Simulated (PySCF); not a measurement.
Gas-phase reaction: HgCl₂ = Hg + Cl₂

Method: PySCF energies plus ideal-gas RRHO corrections (1 bar). † marks an energy on the PBE0/def2-TZVP geometry and frequencies; other levels use their own. CCSD(T) freezes the core. All species are closed-shell singlets. Hg: scalar-relativistic def2 core potential, no spin-orbit coupling. CCSD(T) isn't extrapolated to the basis-set limit; its ΔH°(298 K) is 172.0 kJ in def2-SVP and 188.5 kJ in def2-TZVPP. The harmonic model lacks anharmonicity and excited electronic states, which grow with temperature; levels with a mode under 35 cm⁻¹ are left out. Soft modes under 120 cm⁻¹ make the harmonic entropy rough for HgCl₂.

| level | ΔE electronic, kJ | ΔH°(298 K), kJ | ΔS°(298 K), J/K | ΔG°(1600 K), kJ |
|---|---|---|---|---|
| BLYP/def2-TZVP† | 154 | 153 | 109 | -16 |
| CCSD(T)/def2-TZVPP† | 190 | 188 | 109 | 20 |
| HF/def2-TZVP† | 219 | 217 | 109 | 48 |
| M06-2X/def2-TZVP† | 193 | 192 | 109 | 23 |
| PBE/def2-SVP | 179 | 177 | 108 | 10 |
| PBE/def2-TZVP† | 181 | 180 | 109 | 11 |
| PBE0/def2-QZVP† | 206 | 205 | 109 | 36 |
| PBE0/def2-SVP† | 199 | 198 | 109 | 29 |
| LDA/def2-TZVP† | 221 | 219 | 109 | 51 |
ΔH° is lowest at BLYP/def2-TZVP† and highest at LDA/def2-TZVP†. No reference value is set beside these.
